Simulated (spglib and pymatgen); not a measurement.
```cif
data_Gd2Ru2Si2
_chemical_formula_sum 'Gd2 Si2 Ru2'
_space_group_name_H-M_alt 'P4/nmm :1'
_space_group_IT_number 129
_space_group_name_Hall 'P 4ab 2ab -1ab'
_cell_length_a 4.18692
_cell_length_b 4.18692
_cell_length_c 6.71304
_cell_angle_alpha 90.000
_cell_angle_beta 90.000
_cell_angle_gamma 90.000
loop_
_space_group_symop_operation_xyz
  'x, y, z'
  '-y+1/2, x+1/2, z'
  '-x, -y, z'
  'y+1/2, -x+1/2, z'
  'x+1/2, -y+1/2, -z'
  '-y, -x, -z'
  '-x+1/2, y+1/2, -z'
  'y, x, -z'
  '-x+1/2, -y+1/2, -z'
  'y, -x, -z'
  'x+1/2, y+1/2, -z'
  '-y, x, -z'
  '-x, y, z'
  'y+1/2, x+1/2, z'
  'x, -y, z'
  '-y+1/2, -x+1/2, z'
loop_
_atom_site_label
_atom_site_type_symbol
_atom_site_symmetry_multiplicity
_atom_site_Wyckoff_symbol
_atom_site_fract_x
_atom_site_fract_y
_atom_site_fract_z
_atom_site_occupancy
Gd1 Gd 2 c 0.00000 0.50000 0.32214 1
Si1 Si 2 c 0.50000 0.00000 0.17958 1
Ru1 Ru 2 a 0.00000 0.00000 0.00000 1
```

Q: Describe the stacking of atomic layers parallel to (101) and the surface mesh of an ideal cut.

A: Surface mesh 4.187 Å × 7.912 Å, angle 90.0°, area 33.13 Å². The stacking repeats (up to a lateral shift) every 3.553 Å. Layers (atoms within 0.1 Å grouped), per mesh:

```csv
layer,height (Å),atoms,gap to next (Å)
1,0.00,Si,0.50
2,0.50,Si,0.64
3,1.14,Ru,0.63
4,1.77,Gd,0.51
5,2.28,Gd,0.63
6,2.91,Ru,0.64
```

The structure is the DFT-relaxed one (GGA, GGA+U or r2SCAN) of Materials Project entry mp-19875. Analysis: spglib and pymatgen, 0.01 Å.
